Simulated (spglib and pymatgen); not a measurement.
## KVSO$_{6}$: one structure

Space group P2₁2₁2₁ (No. 19); a = 5.5584 Å, b = 8.6406 Å, c = 11.2655 Å, α = β = γ = 90.00°

```json
[
 {"atom": "K", "site": "4a", "symmetry": "1", "x": "0.0271", "y": "0.1895", "z": "0.6402"},
 {"atom": "V", "site": "4a", "symmetry": "1", "x": "0.0322", "y": "0.6543", "z": "0.4374"},
 {"atom": "S", "site": "4a", "symmetry": "1", "x": "0.0333", "y": "0.0540", "z": "0.2891"},
 {"atom": "O", "site": "4a", "symmetry": "1", "x": "0.2086", "y": "0.1297", "z": "0.2000"},
 {"atom": "O", "site": "4a", "symmetry": "1", "x": "0.6743", "y": "0.2165", "z": "0.0089"},
 {"atom": "O", "site": "4a", "symmetry": "1", "x": "0.0110", "y": "0.1465", "z": "0.3964"},
 {"atom": "O", "site": "4a", "symmetry": "1", "x": "0.1977", "y": "0.5642", "z": "0.2858"},
 {"atom": "O", "site": "4a", "symmetry": "1", "x": "0.4928", "y": "0.0093", "z": "0.4940"},
 {"atom": "O", "site": "4a", "symmetry": "1", "x": "0.3920", "y": "0.1059", "z": "0.8079"}
]
```

**Question.** Which reflections appear in the electron diffraction pattern down [1 -1 0]?

**Answer.** one of each Friedel pair, out to 0.46 1/Å (kinematic intensities, thin crystal, no double diffraction; above 0.5 % of the strongest):

| hkl | g (1/Å) | d (Å) | I (%) |
|---|---|---|---|
| 002 | 0.178 | 5.633 | 2.2 |
| 110 | 0.214 | 4.675 | 1.8 |
| 111 | 0.232 | 4.318 | 6.2 |
| 1 1 -1 | 0.232 | 4.318 | 6.2 |
| 112 | 0.278 | 3.597 | 83 |
| 1 1 -2 | 0.278 | 3.597 | 83 |
| 113 | 0.342 | 2.928 | 100 |
| 1 1 -3 | 0.342 | 2.928 | 100 |
| 004 | 0.355 | 2.816 | 8.3 |
| 114 | 0.415 | 2.412 | 2.2 |
| 1 1 -4 | 0.415 | 2.412 | 2.2 |
| 221 | 0.437 | 2.289 | 0.6 |
| 2 2 -1 | 0.437 | 2.289 | 0.6 |
| 222 | 0.463 | 2.159 | 0.8 |
| 2 2 -2 | 0.463 | 2.159 | 0.8 |

The structure is the DFT-relaxed one (GGA, GGA+U or r2SCAN) of Materials Project entry mp-554334. Analysis: spglib and pymatgen, 0.01 Å.
